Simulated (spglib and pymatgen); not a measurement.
Simulated powder pattern, Cu Kα1, λ = 1.54056 Å (kinematic, ideal powder, no thermal factors, no anomalous dispersion; the 14 strongest lines at most, above 1 %, up to 2θ = 90°):

```json
[
 {"2θ (°)": "21.96", "I/Imax (%)": "57"},
 {"2θ (°)": "24.93", "I/Imax (%)": "38"},
 {"2θ (°)": "27.93", "I/Imax (%)": "76"},
 {"2θ (°)": "33.46", "I/Imax (%)": "56"},
 {"2θ (°)": "35.80", "I/Imax (%)": "100"},
 {"2θ (°)": "42.17", "I/Imax (%)": "15"},
 {"2θ (°)": "44.77", "I/Imax (%)": "16"},
 {"2θ (°)": "46.01", "I/Imax (%)": "18"},
 {"2θ (°)": "51.92", "I/Imax (%)": "15"},
 {"2θ (°)": "52.84", "I/Imax (%)": "30"},
 {"2θ (°)": "53.60", "I/Imax (%)": "26"},
 {"2θ (°)": "57.89", "I/Imax (%)": "35"},
 {"2θ (°)": "59.45", "I/Imax (%)": "16"},
 {"2θ (°)": "71.70", "I/Imax (%)": "24"}
]
```

Q: To which candidate does the pattern belong?
A. Gd2Ni7, R-3m, hexagonal axes (No. 166), a = b = 4.9470 Å, c = 36.0370 Å, α = β = 90.00°, γ = 120.00°
B. BAs, F-43m (No. 216), a = b = c = 4.8193 Å, α = β = γ = 90.00°
C. BN, R3m, hexagonal axes (No. 160), a = b = 2.5022 Å, c = 10.1188 Å, α = β = 90.00°, γ = 120.00°
D. GdB4, P4/mbm (No. 127), a = b = 7.1380 Å, c = 4.0450 Å, α = β = γ = 90.00°

A: D, GdB4, P4/mbm (No. 127), a = b = 7.1380 Å, c = 4.0450 Å, α = β = γ = 90.00°

Other candidates: Gd2Ni7, DFT-relaxed, Materials Project mp-669713; BAs, DFT-relaxed, Materials Project mp-10044; BN, DFT-relaxed, Materials Project mp-13150.

Coordinates from mp-1105563 of the Materials Project (computed, not measured). By spglib and pymatgen, symprec 0.01 Å.
